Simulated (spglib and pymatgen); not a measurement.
Simulated powder pattern, Cu Kα1, λ = 1.54056 Å (kinematic, ideal powder, no thermal factors, no anomalous dispersion; the 14 strongest lines at most, above 1 %, up to 2θ = 90°):

```
2θ (°)  I/Imax (%)
------  ----------
16.62           56
33.30           70
33.44           68
33.60           66
34.73           61
35.31           96
35.35          100
39.65           83
42.71           56
44.50           87
44.55           83
51.33           71
51.56           72
55.20           77
```

Question: To which candidate does the pattern belong?
A) InAs, P6₃mc (No. 186), a = b = 4.3114 Å, c = 7.0888 Å, α = β = 90.00°, γ = 120.00°
B) TcCl3, R-3m, hexagonal axes (No. 166), a = b = 10.2037 Å, c = 21.5773 Å, α = β = 90.00°, γ = 120.00°
C) Tc2As3, P-1 (No. 2), a = 6.6375 Å, b = 6.6501 Å, c = 8.0043 Å, α = 101.70°, β = 95.52°, γ = 104.56°
D) TcCl3, C2/m (No. 12), a = 6.1712 Å, b = 9.6802 Å, c = 6.6786 Å, α = γ = 90.00°, β = 107.53°

Answer: C, Tc2As3, P-1 (No. 2), a = 6.6375 Å, b = 6.6501 Å, c = 8.0043 Å, α = 101.70°, β = 95.52°, γ = 104.56°

Other candidates: TcCl3, DFT-relaxed, Materials Project mp-1190915; TcCl3, DFT-relaxed, Materials Project mp-1078708; InAs, DFT-relaxed, Materials Project mp-1007652.

Coordinates from mp-8886 of the Materials Project (computed, not measured). By spglib and pymatgen, symprec 0.01 Å.
